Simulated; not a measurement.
**Fermi-contact shifts in Li3CrPCO7**

How far does Cr shift the 7Li, 31P and 13C resonances of Li3CrPCO7 at 298 K?

Calculated with an electronic-structure code; DFT, PBEsol+U, plane-wave PAW, default files (PAW set soft_2), collinear spin, scalar-relativistic.

**1. The starting structure**

The cell holds 26 atoms: 2 Cr, 2 P, 14 O, 2 C and 6 Li. Its edges and angles: a = 4.973 Å, b = 6.531 Å, c = 8.579 Å, α = 90.0°, β = 85.2°, γ = 90.0°.

The cell is a computed entry of the Materials Project; it need not be the form that is stable at ambient conditions. The atoms were relaxed beforehand at this level of theory at fixed cell, with all moments parallel.

**2. Saturated spin state**

The hyperfine field is read from the state with all Cr moments parallel, which stands for the saturated paramagnet. A Hubbard U holds the open shell closer to the ion than the plain functional does, which changes how much spin reaches the ligands.

Input file input.yaml:

```yaml
crystal:
  lattice:
    - [4.9732031377, 0.0, 0.0]
    - [0.0002852614, 6.5311880322, 0.0]
    - [0.715622157, 0.0018163814, 8.5492868656]
  atoms:
    - { symbol: Cr, position: [0.2680547541, 0.9907217202, 0.2605218088], spin: 4.0 }
    - { symbol: Cr, position: [0.7321024707, 0.4905882982, 0.7394893063], spin: 4.0 }
    - { symbol: P, position: [0.2488839993, 0.7928683435, 0.6073446578] }
    - { symbol: P, position: [0.7512155154, 0.2929125785, 0.3926768126] }
    - { symbol: O, position: [0.5630584074, 0.7859100779, 0.6007171705] }
    - { symbol: O, position: [0.4370370885, 0.2859993636, 0.3993397676] }
    - { symbol: O, position: [0.8314592549, 0.2845947184, 0.5656725518] }
    - { symbol: O, position: [0.1687030382, 0.7846577039, 0.4343375164] }
    - { symbol: O, position: [0.1305672489, 0.98378946, 0.6881314444] }
    - { symbol: O, position: [0.869546823, 0.4838733824, 0.3118828964] }
    - { symbol: O, position: [0.1327152318, 0.5979353863, 0.6957818103] }
    - { symbol: O, position: [0.8673231788, 0.0979978049, 0.3042231884] }
    - { symbol: O, position: [0.4924799747, 0.2472667494, 0.816503831] }
    - { symbol: O, position: [0.5072947655, 0.7472622558, 0.1833906413] }
    - { symbol: O, position: [0.5655700051, 0.6265973373, 0.9411027632] }
    - { symbol: O, position: [0.4344298299, 0.1268277316, 0.0589087388] }
    - { symbol: O, position: [0.1008711099, 0.3037096153, 0.9613817468] }
    - { symbol: O, position: [0.8988770746, 0.8038223059, 0.038504287] }
    - { symbol: C, position: [0.3374392085, 0.2277743769, 0.9460932132] }
    - { symbol: C, position: [0.6624048682, 0.7277434085, 0.0538361126] }
    - { symbol: Li, position: [0.2235223902, 0.2625967403, 0.6183117671] }
    - { symbol: Li, position: [0.7765627667, 0.7627183414, 0.3816258385] }
    - { symbol: Li, position: [0.74326191, 1.0285590652, 0.6904845417] }
    - { symbol: Li, position: [0.2567247548, 0.5286322779, 0.3096645628] }
    - { symbol: Li, position: [0.1685762954, 0.6173245123, 0.927725975] }
    - { symbol: Li, position: [0.8313160355, 0.1173124444, 0.0723460499] }
magnetization:
  spin_polarized: true
kpoints:
  mp_grid: { grid: [5, 4, 3] }
scf:
  lower_state_search: "off"
  occupations: { method: fermi_dirac, width: 0.02 }
hamiltonian:
  xc: pbesol
  hubbard: [{ species: Cr, l: d, u_eff: 3.7 }]
output:
  efg:
    contact_densities: true
    quadrupole_moments_barn: { Cr: -0.15, O: -0.02558, Li: -0.0401 }
  forces: false
  write_density: true
  write_potential: true
  elf: true
  volumetric_format: npy
```

Launch:

```sh
dft run input.yaml --threads 4 --pin off --max-ram 16384MiB --backend cpu --events-out ev --progress --plain --runs-dir out
```

Numbers of over 12 decimals in the logs are rounded to 6 here.

Output:

```text
[a pick of lines, long numbers rounded; other set-up, energy and force rows are left out]
Functional definition: PBEsol
Crystal: 26 atoms, lattice volume = 277.689 Å³
Basis set: ecut = 420 eV, 5417 PW (Γ)
Symmetry: 1 space group operations
Magnetic group: BNS 1.1 (UNI 1), of the structure as read, at distance tolerance 6.5e-5 Å
k-points: 31 of 60 (time reversal used)
Functional: x = pbesol(κ = 0.804, μ = 0.123457), c = pbesol(β = 0.046)
SCF iter   1: F=—  HF=-17766.123108 eV  |F-HF|=—  |Δ(HF+E_count)|=         —  Δρ=1.02e-1 (↑1.02e-1 ↓4.31e-2)  dr2=6.60e1  dr2_m=4.24e0  M=8.014 μB ∫|m|=10.417 μB  β_m=0.30  ethr=3.10e-3  ⟨swp⟩=6.8  Hψ=29014  notcnv=0  defer=159
preconditioner: auto → Resta (q_TF=auto, 2.457 Å⁻¹)  ε∞=3.6  [insulator: Δε(μ)=0.139 eV  Ē_g=15.026 eV  σ=0.020 eV  W_gap=0.94  n_scr=74 (ndim 8)  ℏωp=24.4 eV  f_vac=0.001  D(μ)=0.71/eV (n_scr^D=0)  ε∞_Penn≈3.6]
SCF iter   2: F=—  HF=-17755.560314 eV  |F-HF|=—  |Δ(HF+E_count)|=    1.06e1  Δρ=3.47e-2 (↑3.47e-2 ↓2.78e-2)  dr2=8.54e0  dr2_m=3.85e-1  M=8.000 μB ∫|m|=8.779 μB  β_m=0.30  ethr=3.10e-3  ⟨swp⟩=3.5  Hψ=13148  notcnv=0  defer=1304
SCF iter   3: F=—  HF=-17754.729862 eV  |F-HF|=—  |Δ(HF+E_count)|=   8.30e-1  Δρ=2.22e-2 (↑2.22e-2 ↓1.67e-2)  dr2=2.66e0  dr2_m=1.87e-1  M=8.000 μB ∫|m|=8.667 μB  β_m=0.30  ethr=3.10e-3  ⟨swp⟩=2.4  Hψ=10861  notcnv=0  defer=1345
SCF iter   4: F=—  HF=-17754.767764 eV  |F-HF|=—  |Δ(HF+E_count)|=   3.79e-2  Δρ=1.22e-2 (↑1.22e-2 ↓9.47e-3)  dr2=5.85e-1  dr2_m=9.22e-2  M=8.000 μB ∫|m|=8.581 μB  β_m=0.30  ethr=1.80e-3  ⟨swp⟩=3.4  Hψ=8945  notcnv=0  defer=1345
SCF iter   5: F=—  HF=-17755.011806 eV  |F-HF|=—  |Δ(HF+E_count)|=   2.44e-1  Δρ=9.07e-3 (↑9.07e-3 ↓6.49e-3)  dr2=3.48e-1  dr2_m=5.35e-2  M=8.000 μB ∫|m|=8.513 μB  β_m=0.65  ethr=3.95e-4  ⟨swp⟩=3.3  Hψ=8101  notcnv=0  defer=1328
SCF iter   6: F=—  HF=-17755.386614 eV  |F-HF|=—  |Δ(HF+E_count)|=   3.75e-1  Δρ=3.28e-3 (↑3.28e-3 ↓3.28e-3)  dr2=7.45e-2  dr2_m=2.08e-3  M=8.000 μB ∫|m|=8.365 μB  β_m=0.58  ethr=2.35e-4  ⟨swp⟩=4.6  Hψ=12571  notcnv=0  defer=1325
SCF iter   7: F=—  HF=-17755.372657 eV  |F-HF|=—  |Δ(HF+E_count)|=   1.40e-2  Δρ=8.03e-4 (↑8.03e-4 ↓7.44e-4)  dr2=4.88e-3  dr2_m=7.27e-4  M=8.000 μB ∫|m|=8.332 μB  β_m=0.74  ethr=5.03e-5  ⟨swp⟩=3.5  Hψ=11505  notcnv=0  defer=1311
SCF iter   8: F=—  HF=-17755.377511 eV  |F-HF|=—  |Δ(HF+E_count)|=   4.85e-3  Δρ=3.94e-4 (↑3.94e-4 ↓3.11e-4)  dr2=1.47e-3  dr2_m=5.30e-5  M=8.000 μB ∫|m|=8.322 μB  β_m=0.79  ethr=3.30e-6  ⟨swp⟩=2.7  Hψ=8803  notcnv=0  defer=1311
SCF iter   9: F=—  HF=-17755.378347 eV  |F-HF|=—  |Δ(HF+E_count)|=   8.36e-4  Δρ=1.87e-4 (↑1.87e-4 ↓1.46e-4)  dr2=2.83e-4  dr2_m=8.33e-6  M=8.000 μB ∫|m|=8.317 μB  β_m=0.79  ethr=9.90e-7  ⟨swp⟩=2.0  Hψ=9806  notcnv=0  defer=1311
SCF iter  10: F=—  HF=-17755.378526 eV  |F-HF|=—  |Δ(HF+E_count)|=   1.79e-4  Δρ=7.07e-5 (↑7.07e-5 ↓5.99e-5)  dr2=3.73e-5  dr2_m=1.21e-6  M=8.000 μB ∫|m|=8.316 μB  β_m=0.77  ethr=1.91e-7  ⟨swp⟩=2.0  Hψ=9409  notcnv=0  defer=1311
SCF iter  11: F=—  HF=-17755.378500 eV  |F-HF|=—  |Δ(HF+E_count)|=   2.61e-5  Δρ=2.96e-5 (↑2.96e-5 ↓2.79e-5)  dr2=6.44e-6  dr2_m=5.61e-7  M=8.000 μB ∫|m|=8.316 μB  β_m=0.86  ethr=2.52e-8  ⟨swp⟩=2.0  Hψ=9574  notcnv=0  defer=1311
SCF iter  12: F=—  HF=-17755.378508 eV  |F-HF|=—  |Δ(HF+E_count)|=   7.76e-6  Δρ=1.62e-5 (↑1.62e-5 ↓8.76e-6)  dr2=9.85e-7  dr2_m=9.93e-8  M=8.000 μB ∫|m|=8.316 μB  β_m=0.88  ethr=4.35e-9  ⟨swp⟩=2.0  Hψ=9351  notcnv=0  defer=1311
SCF iter  13: F=—  HF=-17755.378509 eV  |F-HF|=—  |Δ(HF+E_count)|=   1.10e-6  Δρ=8.27e-6 (↑8.27e-6 ↓6.29e-6)  dr2=3.39e-7  dr2_m=2.03e-8  M=8.000 μB ∫|m|=8.316 μB  β_m=0.88  ethr=6.65e-10  ⟨swp⟩=2.0  Hψ=9607  notcnv=0  defer=1311
SCF iter  14: F=—  HF=-17755.378509 eV  |F-HF|=—  |Δ(HF+E_count)|=   1.67e-7  Δρ=4.97e-6 (↑4.97e-6 ↓3.64e-6)  dr2=1.12e-7  dr2_m=7.14e-9  M=8.000 μB ∫|m|=8.316 μB  β_m=0.91  ethr=2.29e-10  ⟨swp⟩=2.0  Hψ=9135  notcnv=0  defer=1311
SCF iter  15: F=-17755.378509 eV  HF=-17755.378509 eV  |F-HF|=1.27e-9  |Δ(HF+E_count)|=   6.03e-8  Δρ=2.53e-6 (↑2.53e-6 ↓1.22e-6)  dr2=2.12e-8  dr2_m=2.98e-9  M=8.000 μB ∫|m|=8.316 μB  ethr=6.76e-11  ⟨swp⟩=16.1  Hψ=34076  notcnv=0
SCF 1 converged in 15 iterations: F = -17755.378509 eV  dr2 = 2.12e-8
SCF converged after 15 iterations
Magnetization: 8.0000 μB (78.0000 up, 70.0000 down)
Absolute magnetization: 8.3237 μB (∫|ρ↑−ρ↓|, with the PAW one-centre terms)
Per-site moments (μB) at R_I (Å): [(3.111955, 0.840870), (3.112091, 0.840912), (0.00335098, 0.627452), (0.00334977, 0.627477), (0.00969364, 0.643253), (0.00967388, 0.643253), (-0.010833, 0.647470), (-0.010831, 0.647465), (0.00231165, 0.627452), (0.00231118, 0.627477), (-0.00747543, 0.646566), (-0.00746053, 0.646604), (-0.00630224, 0.538419), (-0.00631691, 0.538417), (-0.016469, 0.534935), (-0.016463, 0.534930), (0.00599019, 0.525279), (0.00597181, 0.525261), (0.00646839, 0.525279), (0.00646677, 0.525261), (0.000759828, 0.808515), (0.000761731, 0.808628), (0.00043052, 0.802990), (0.000429334, 0.802772), (0.000805933, 0.820101), (0.000805829, 0.819928)]
Free energy (F): -17755.378509 eV
Fermi energy:    6.279101 eV
--- PAW observables at the nuclei: V_zz in 10²¹ V/m², potentials from the cell's mean, atoms counted from 1 ---
[...]
atom   8  O  V_zz =    +8.959818   η = 0.3820   by run symmetry: allowed   C_q = -5.5418 MHz
            electrostatic potential = -619.234188 V   contact ρ = 2141.836094 e/Å³   contact ρ_s (e/Å³): all electrons -0.137402, valence -0.155012
  atom   9  O  V_zz =    +7.955762   η = 0.1675   by run symmetry: allowed   C_q = -4.9208 MHz
            electrostatic potential = -620.013837 V   contact ρ = 2142.697707 e/Å³   contact ρ_s (e/Å³): all electrons +0.017657, valence +0.022392
  atom  10  O  V_zz =    +7.959151   η = 0.1678   by run symmetry: allowed   C_q = -4.9229 MHz
            electrostatic potential = -620.012240 V   contact ρ = 2142.697116 e/Å³   contact ρ_s (e/Å³): all electrons +0.017633, valence +0.022368
  atom  11  O  V_zz =    +8.787325   η = 0.2646   by run symmetry: allowed   C_q = -5.4352 MHz
            electrostatic potential = -619.203424 V   contact ρ = 2142.257533 e/Å³   contact ρ_s (e/Å³): all electrons +0.061910, valence +0.044353
  atom  12  O  V_zz =    +8.787651   η = 0.2657   by run symmetry: allowed   C_q = -5.4354 MHz
            electrostatic potential = -619.201204 V   contact ρ = 2142.257744 e/Å³   contact ρ_s (e/Å³): all electrons +0.062695, valence +0.045143
  atom  13  O  V_zz =   +12.635264   η = 0.8071   by run symmetry: allowed   C_q = -7.8152 MHz
            electrostatic potential = -618.824784 V   contact ρ = 2142.003704 e/Å³   contact ρ_s (e/Å³): all electrons -0.129261, valence -0.139555
  atom  14  O  V_zz =   +12.633182   η = 0.8064   by run symmetry: allowed   C_q = -7.8139 MHz
            electrostatic potential = -618.824086 V   contact ρ = 2142.004419 e/Å³   contact ρ_s (e/Å³): all electrons -0.129167, valence -0.139502
  atom  15  O  V_zz =   +11.663430   η = 0.6261   by run symmetry: allowed   C_q = -7.2141 MHz
            electrostatic potential = -618.638949 V   contact ρ = 2142.068128 e/Å³   contact ρ_s (e/Å³): all electrons -0.112215, valence -0.150951
  atom  16  O  V_zz =   +11.665089   η = 0.6261   by run symmetry: allowed   C_q = -7.2151 MHz
            electrostatic potential = -618.638110 V   contact ρ = 2142.065780 e/Å³   contact ρ_s (e/Å³): all electrons -0.112311, valence -0.151027
  atom  17  O  V_zz =   -12.162135   η = 0.8127   by run symmetry: allowed   C_q = +7.5225 MHz
            electrostatic potential = -619.117840 V   contact ρ = 2142.761158 e/Å³   contact ρ_s (e/Å³): all electrons +0.176977, valence +0.186551
  atom  18  O  V_zz =   -12.158147   η = 0.8129   by run symmetry: allowed   C_q = +7.5201 MHz
            electrostatic potential = -619.117943 V   contact ρ = 2142.760618 e/Å³   contact ρ_s (e/Å³): all electrons +0.175948, valence +0.185513
  atom  19  C  V_zz =    +2.530578   η = 0.2524   by run symmetry: allowed
            electrostatic potential = -407.923902 V   contact ρ = 860.023688 e/Å³   contact ρ_s (e/Å³): all electrons +0.085296, valence +0.098652
  atom  20  C  V_zz =    +2.530239   η = 0.2524   by run symmetry: allowed
            electrostatic potential = -407.924553 V   contact ρ = 860.023788 e/Å³   contact ρ_s (e/Å³): all electrons +0.085230, valence +0.098588
  atom  21  Li V_zz =    -0.115054   η = 0.7923   by run symmetry: allowed   C_q = +0.1116 MHz
            electrostatic potential = -167.552295 V   contact ρ = 92.923272 e/Å³   contact ρ_s (e/Å³): all electrons +0.001990, valence +0.001897
  atom  22  Li V_zz =    -0.114961   η = 0.7879   by run symmetry: allowed   C_q = +0.1115 MHz
            electrostatic potential = -167.548396 V   contact ρ = 92.922752 e/Å³   contact ρ_s (e/Å³): all electrons +0.002010, valence +0.001915
  atom  23  Li V_zz =    +0.172653   η = 0.3628   by run symmetry: allowed   C_q = -0.1674 MHz
            electrostatic potential = -167.584290 V   contact ρ = 92.967265 e/Å³   contact ρ_s (e/Å³): all electrons +0.001871, valence +0.001843
  atom  24  Li V_zz =    +0.172834   η = 0.3636   by run symmetry: allowed   C_q = -0.1676 MHz
            electrostatic potential = -167.586721 V   contact ρ = 92.967921 e/Å³   contact ρ_s (e/Å³): all electrons +0.001881, valence +0.001853
  atom  25  Li V_zz =    -0.107918   η = 0.7640   by run symmetry: allowed   C_q = +0.1046 MHz
            electrostatic potential = -167.446806 V   contact ρ = 92.979132 e/Å³   contact ρ_s (e/Å³): all electrons +0.001756, valence +0.001725
  atom  26  Li V_zz =    -0.107348   η = 0.7682   by run symmetry: allowed   C_q = +0.1041 MHz
            electrostatic potential = -167.449646 V   contact ρ = 92.979484 e/Å³   contact ρ_s (e/Å³): all electrons +0.001750, valence +0.001720
--- Band table (eV; the first three rows and the last of 62) ---
  k-point 0 ↑: bands = ["-66.5389", "-66.5370", "-38.5248", "-38.5225", "-38.3818", "-38.3797", "-38.3676", "-38.3639", "-38.2417", "-38.2398", "-38.1066", "-38.1050", "-37.7565", "-37.7543", "-17.7811", "-17.6140", "-16.1664", "-16.0097", "-14.7233", "-14.6077", "-14.5603", "-14.4862", "-13.8347", "-13.6939", "-13.5371", "-13.5050", "-13.3720", "-13.3303", "-4.4189", "-4.1105", "-3.5643", "-3.3211", "-2.7320", "-2.7 [...]
  k-point 1 ↑: bands = ["-66.5389", "-66.5370", "-38.5248", "-38.5225", "-38.3818", "-38.3797", "-38.3676", "-38.3639", "-38.2417", "-38.2398", "-38.1066", "-38.1050", "-37.7565", "-37.7543", "-17.7800", "-17.6142", "-16.1746", "-16.0084", "-14.7051", "-14.6079", "-14.5548", "-14.4895", "-13.8498", "-13.6955", "-13.5364", "-13.5052", "-13.3705", "-13.3310", "-4.3066", "-4.1275", "-3.7139", "-3.3020", "-2.7143", "-2.7 [...]
  k-point 2 ↑: bands = ["-66.5389", "-66.5370", "-38.5248", "-38.5225", "-38.3814", "-38.3799", "-38.3669", "-38.3640", "-38.2416", "-38.2397", "-38.1065", "-38.1050", "-37.7565", "-37.7543", "-17.7576", "-17.6395", "-16.1451", "-16.0345", "-14.6973", "-14.6124", "-14.5584", "-14.5092", "-13.8223", "-13.7273", "-13.5249", "-13.5029", "-13.3604", "-13.3272", "-4.3748", "-4.1536", "-3.5325", "-3.3699", "-2.7257", "-2.6 [...]
  k-point 30 ↓: bands = ["-62.7900", "-62.7881", "-38.5223", "-38.5199", "-38.3771", "-38.3753", "-38.3666", "-38.3636", "-34.9062", "-34.9038", "-34.5135", "-34.5126", "-33.5804", "-33.5780", "-17.7225", "-17.6307", "-16.0619", "-16.0092", "-14.6686", "-14.6223", "-14.5637", "-14.5002", "-13.8079", "-13.7224", "-13.5613", "-13.5330", "-13.3605", "-13.3256", "-4.0880", "-4.0269", "-3.6365", "-3.2666", "-2.5941", "-2. [...]
Occupation matrices written to <dir>
```

Run time: 2 min. Hardware: 4 threads of Arm Neoverse V1, shared host; peak memory 2 GiB.

The cell holds 8.00 μB on 2 Cr, so S = 2.00. The contact field is B = (2μ₀/3) μB ρ_s, 7.769 T for 1 e/Å³, and A_iso = γB/(2πS) sums over all ions. The valence part leaves out the polarisation of the shells that the files keep in the core (H has none; for Li and Na most or all inner electrons count as valence):

```
 site  atom  atoms in cell                                         links to Cr  field (T)  valence part (T)  A_iso (MHz)
Li(1)    21              2    3 Cr through links of 84° (1) and 94 to 102° (3)     0.0155            0.0147        0.128
Li(2)    23              2    2 Cr through links of 93 to 97° (2) and 105° (1)     0.0145            0.0143        0.120
Li(3)    25              2          2 Cr through links of 90° (1) and 106° (1)     0.0136            0.0134        0.113
    P     3              2  3 Cr through links of 113° (1) and 127 to 131° (2)       1.98              1.94         17.1
    C    19              2               2 Cr through links of 129 to 134° (2)      0.663             0.766         3.55
 O(1)     5              2                            bonded to 1 Cr at 2.45 Å       2.34              2.42        -6.75
 O(2)     7              2                            bonded to 1 Cr at 2.04 Å      -1.07             -1.20         3.08
 O(3)     9              2                                  no Cr within 3.2 Å      0.137             0.174       -0.396
 O(4)    11              2                            bonded to 1 Cr at 2.12 Å      0.481             0.345        -1.39
 O(5)    13              2                            bonded to 1 Cr at 2.06 Å      -1.00             -1.08         2.90
 O(6)    15              2                            bonded to 1 Cr at 2.06 Å     -0.872             -1.17         2.52
 O(7)    17              2                                nearest Cr at 3.01 Å       1.38              1.45        -3.97
```

Spin density in the ac plane at fractional y = 0.263, with atoms of P and O and Li within 0.2 Å of it.

Ten even steps from '0' (-4.91 × 1e-2 e/Å³) to '9' (2.67 × 1e-2 e/Å³), each cell a mean:
```
77667876666666
77767776666666
66666766666766
66666764567777
66666870368887
76666664579987
76666666678887
66666666677776
66666666665566
66666666666687
66666666667668
66666666667556
66666676667666
66666887666666
66666897666666
66666677666766
66777666666766
66777666666666
66777766666666
66777666666666
66666666666666
66666666666666
66666666666666
66667776666666
```
Columns run along a (5.0 Å), rows up along c (8.6 Å). Atoms in or near the plane, at fractional coordinates: P at (0.75, 0.39), O at (0.44, 0.40), O at (0.83, 0.57), O at (0.49, 0.82), Li at (0.22, 0.62).

(Part 1 of 2 ends here.)

[Logs are printed without paths, hosts, clocks, repeated set-up lines and the standing remarks that a program may print on its own settings, such as how far it seeks lower states.]

[Hosts, paths, dates, database ids (printed as entryN), source tags and the programs' standing remarks are cut or masked in the printed files.]
